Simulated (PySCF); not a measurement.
Gas-phase reaction: 2 BBr₃ + Cl₂ = 3 Br₂ + 2 BCl

Computed with PySCF and rigid-rotor harmonic-oscillator thermochemistry at 1 bar. † marks an energy on the PBE0/def2-TZVP geometry and frequencies; other levels use their own. MP2 and CCSD(T) freeze the core. All species are closed-shell singlets. Br: all electrons, no relativistic terms. MP2 isn't extrapolated to the basis-set limit. CCSD(T) isn't extrapolated to the basis-set limit.

PBE/def2-SVP gives ΔH°(298 K) = 929 kJ.

Problem. What do MP2/def2-SVP†, PBE0/def2-SVP†, CCSD(T)/def2-TZVPP† give?

Solution. MP2/def2-SVP†: 978 kJ; PBE0/def2-SVP†: 954 kJ; CCSD(T)/def2-TZVPP†: 877 kJ. For scale, ΔH°(298 K) is 929 kJ at this level, 877 kJ at ωB97M-V/def2-TZVP†, and runs from 760 to 1006 kJ over the 20 levels computed († marks an energy on the PBE0/def2-TZVP geometry).
